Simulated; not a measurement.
# Functionals side by side, with their cost (level): KLuO2 (P1, 4 atoms in the cell)

```
CELL_PARAMETERS angstrom
      1.67375     0.96634     6.16105
     -1.67375     0.96634     6.16105
      0.00000    -1.93267     6.16105
ATOMIC_POSITIONS crystal
  K  0.99168 0.00678 0.00280
  Lu 0.49957 0.49837 0.50287
  O  0.22589 0.22166 0.23505
  O  0.78285 0.77319 0.75928
```

Program: an electronic-structure code, default PAW files; each row names its functional.

Base settings: basis.ecutwfc = 420 eV; kpoints.mp_grid.grid = 4 4 4; kpoints.mp_grid.shift = 0.5 0.5 0.5; hamiltonian.xc = hse06; hamiltonian.pseudopotentials = {kind: paw}, with the files named one by one; scf.occupations.method = fixed.

Differences are taken from HSE06, a reference of convenience: it is no measurement, and no ranking of the functionals follows. Where a row names another cutoff or potentials, its difference holds that change too.

Core times come from one kind of shared machine and are given to one figure; runs under 30 s give none.

The starting cell comes from a database of computed structures (which also holds hypothetical and non-ambient phases and stackings), without a prior relaxation at this level. Its atoms were displaced at random from the sites of space group no. 166. Spin-orbit coupling is off. In the base run, with a pressure of about 4 GPa the cell is away from its equilibrium volume at this level. The program's pressure includes its estimate of the finite-basis (Pulay) stress. The shifted mesh does not hold Γ, so a gap read on it misses any band edge there.

```tsv
level	gap on the mesh less reference (eV)	pressure less reference (GPa)	largest difference in the force on any atom (eV/Å)	core time / reference (rough)
PBEsol (hamiltonian.pseudopotentials: {kind: paw}, with the files named one by one → {kind: paw} (the program's default PAW files))	-1.908	-2.79	0.075	–
PBE0	0.750	-0.02	0.006	1.0
HSE06	0.000	0.00	0.000	1
```

Keys are those of the program.
